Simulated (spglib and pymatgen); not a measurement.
**NaCu3O2 in Ibam**

```cif
data_Cu12Na4O8
_chemical_formula_sum 'Na4 Cu12 O8'
_space_group_name_H-M_alt 'Ibam'
_space_group_IT_number 72
_space_group_name_Hall '-I 2 2c'
_cell_length_a 5.95757
_cell_length_b 9.56208
_cell_length_c 5.55213
_cell_angle_alpha 90.000
_cell_angle_beta 90.000
_cell_angle_gamma 90.000
loop_
_space_group_symop_operation_xyz
  'x, y, z'
  '-x, -y, -z'
  '-x, -y, z'
  'x, y, -z'
  'x, -y, -z+1/2'
  '-x, y, z+1/2'
  '-x, y, -z+1/2'
  'x, -y, z+1/2'
  'x+1/2, y+1/2, z+1/2'
  '-x+1/2, -y+1/2, -z+1/2'
  '-x+1/2, -y+1/2, z+1/2'
  'x+1/2, y+1/2, -z+1/2'
  'x+1/2, -y+1/2, -z'
  '-x+1/2, y+1/2, z'
  '-x+1/2, y+1/2, -z'
  'x+1/2, -y+1/2, z'
loop_
_atom_site_label
_atom_site_type_symbol
_atom_site_symmetry_multiplicity
_atom_site_Wyckoff_symbol
_atom_site_fract_x
_atom_site_fract_y
_atom_site_fract_z
_atom_site_occupancy
Na1 Na 4 b 0.00000 0.50000 0.25000 1
Cu1 Cu 4 c 0.00000 0.00000 0.00000 1
Cu2 Cu 8 e 0.25000 0.25000 0.25000 1
O1 O 8 j 0.24490 0.38103 0.00000 1
```

Problem. How many optical modes are there at Γ, of which symmetry, and which show in IR and Raman spectra?

Solution. Point group mmm, 12 atoms in the primitive cell, 36 modes. Γ = 2Ag + 3B1g + 2B2g + 2B3g + 5Au + 6B1u + 8B2u + 8B3u. Acoustic: B1u + B2u + B3u. IR active: 5B1u + 7B2u + 7B3u. Raman active: 2Ag + 3B1g + 2B2g + 2B3g. Silent: 5Au. (Labels as in phonopy's character tables, standard setting.)

Problem. Can this crystal be polar, piezoelectric or chiral, and how many independent tensor components has it?

Solution. Point group: mmm
Centre of inversion: yes
Chiral (Sohncke) group: no
Spontaneous polarisation: forbidden
Dielectric tensor: 3 independent; non-zero ε11, ε22, ε33
Piezoelectric tensor: all zero
Elastic tensor: 9 independent; non-zero C11, C12, C13, C22, C23, C33, C44, C55, C66

(Cartesian frame: a along x, b in the xy plane; Voigt indices.)

Structure: Materials Project mp-1101713, relaxed with DFT. Worked out with spglib and pymatgen to 0.01 Å.
